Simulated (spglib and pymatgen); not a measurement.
Space group P6₃/mmc (No. 194); a = b = 6.4666 Å, c = 4.5185 Å, α = β = 90.00°, γ = 120.00°

```
atom  site  symmetry       x       y       z
----  ----  --------  ------  ------  ------
Nd      2d      -6m2  0.6667  0.3333  0.2500
Ga      6h       mm2  0.1402  0.2804  0.2500
```

### Question
List the spots of the zero-order Laue zone for the beam along [100].

### Answer
one of each Friedel pair, out to 0.71 1/Å (kinematic intensities, thin crystal, no double diffraction; above 0.5 % of the strongest):

```tsv
hkl	g (1/Å)	d (Å)	I (%)
011	0.284	3.517	9.7
0 1 -1	0.284	3.517	9.7
020	0.357	2.800	30
021	0.420	2.380	72
0 2 -1	0.420	2.380	72
002	0.443	2.259	100
030	0.536	1.867	1.3
022	0.569	1.758	13
0 2 -2	0.569	1.758	13
031	0.580	1.725	8.4
0 3 -1	0.580	1.725	8.4
013	0.688	1.454	2.0
0 1 -3	0.688	1.454	2.0
032	0.695	1.439	0.7
0 3 -2	0.695	1.439	0.7
040	0.714	1.400	7.3
```

Coordinates from mp-864621 of the Materials Project (computed, not measured). (spglib and pymatgen; tolerance 0.01 Å.)
